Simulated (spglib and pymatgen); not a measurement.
Simulated powder pattern, Cu Kα, λ = 1.54184 Å (kinematic, ideal powder, no thermal factors, no anomalous dispersion; the 14 strongest lines at most, above 1 %, up to 2θ = 90°):

```json
[
 {"2θ (°)": "16.38", "I/Imax (%)": "60"},
 {"2θ (°)": "23.81", "I/Imax (%)": "44"},
 {"2θ (°)": "29.04", "I/Imax (%)": "100"},
 {"2θ (°)": "33.92", "I/Imax (%)": "11"},
 {"2θ (°)": "37.89", "I/Imax (%)": "24"},
 {"2θ (°)": "41.19", "I/Imax (%)": "22"},
 {"2θ (°)": "48.13", "I/Imax (%)": "47"},
 {"2θ (°)": "48.73", "I/Imax (%)": "23"},
 {"2θ (°)": "51.75", "I/Imax (%)": "13"},
 {"2θ (°)": "54.93", "I/Imax (%)": "9.8"},
 {"2θ (°)": "56.67", "I/Imax (%)": "15"},
 {"2θ (°)": "57.73", "I/Imax (%)": "29"},
 {"2θ (°)": "65.66", "I/Imax (%)": "12"},
 {"2θ (°)": "77.93", "I/Imax (%)": "12"}
]
```

Problem. To which candidate does the pattern belong?
A. K2ErF5, Pnma (No. 62), a = 10.6825 Å, b = 7.1578 Å, c = 6.5226 Å, α = β = γ = 90.00°
B. NaVF6, Pnma (No. 62), a = 9.3957 Å, b = 5.8356 Å, c = 7.5860 Å, α = β = γ = 90.00°
C. NaErF4, P4/mmm (No. 123), a = b = 3.7376 Å, c = 5.4109 Å, α = β = γ = 90.00°
D. NaYF4, P4/mmm (No. 123), a = b = 3.7810 Å, c = 5.4266 Å, α = β = γ = 90.00°

Solution. C, NaErF4, P4/mmm (No. 123), a = b = 3.7376 Å, c = 5.4109 Å, α = β = γ = 90.00°

Other candidates: NaVF6, DFT-relaxed, Materials Project mp-1120731; NaYF4, DFT-relaxed, Materials Project mp-1220682; K2ErF5, DFT-relaxed, Materials Project mp-17371.

Structure: Materials Project mp-1221036, relaxed with DFT. By spglib and pymatgen, symprec 0.01 Å.
